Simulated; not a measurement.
The lowest doublet and quartet of FSi (SMILES F[Si]); geometries from B3LYP-D3(BJ)/def2-TZVP, each state relaxed from the structure named, with no frequency check.
Doublet (charge 0, multiplicity 2):
```xyz
2

F      0.000     0.000    -0.985
Si     0.000     0.000     0.634
```

A positive gap puts the quartet lower; no zero-point energy. U- takes an unrestricted doublet. The quartet is unrestricted in single-reference levels. Active spaces average the two states.

Cores are frozen in the correlated methods.

Run with an electronic-structure code. Each number belongs to the level named beside it.

Task: Give the gap E(doublet) − E(quartet), vertical, at the doublet's geometry at the level FIC-MRCISD+Q on SA-CASSCF(3,4)/cc-pV(Q+d)Z.

Result: -3.54 eV

Task: Predict the gap E(doublet) − E(quartet), vertical, at the doublet's geometry from FIC-MRCISD+Q on SA-CASSCF(3,4)/cc-pV(D+d)Z.

Result: -3.49 eV

Task: What is the computed gap E(doublet) − E(quartet), vertical, at the doublet's geometry (U-B3LYP/def2-TZVPP)?

Result: -3.83 eV
